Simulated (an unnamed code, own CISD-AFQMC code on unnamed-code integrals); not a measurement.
C2H4Ge, SMILES `C=[CH][GeH]` (excited triplet; C–C–Ge–H torsion 180°) (charge 0, multiplicity 3). This triplet is an excited state, 1.25 eV above the relaxed singlet at the level B3LYP/cc-pVTZ // PBE0-D3(BJ)/def2-TZVP (unnamed code).

Cartesian coordinates (Å):
SMILES: C=[CH][GeH]
```xyz
7

C     -1.2419     0.0431     0.1647
C      0.0366     0.2166    -0.1840
Ge     1.5405    -0.7979     0.4077
H     -1.5560    -0.7339     0.8534
H     -2.0231     0.6821    -0.2340
H      0.3026     1.0118    -0.8809
H      2.9413    -0.4218    -0.1268
```
Charge 0, spin multiplicity 3.

Frozen-core correlation energies in cc-pVDZ at a geometry from PBE0-D3(BJ)/def2-TZVP, on an HF energy of -2153.31832 Ha (<S^2> = 2.16). Wave-function levels are from the unnamed code, the walk from an own CISD-AFQMC code on the unnamed code integrals (time step 0.005/Ha, trial state from CCSD amplitudes, largest double 0.11).

| level | correlation energy (mHa) |
|---|---|
| MP2 | -337.2 |
| CCSD | -383.0 |
| CCSD(T) | -397.0 |

Q: What correlation energy does phaseless AFQMC give, and where does it lie among these levels?

A: -398.8 ± 0.3 mHa (one standard error). AFQMC minus each level: MP2 -61.6 mHa, CCSD -15.9 mHa, CCSD(T) -1.9 mHa. The trial state is poor here (a large double or spin contamination), so the constraint can bias the walk beyond its error bar.
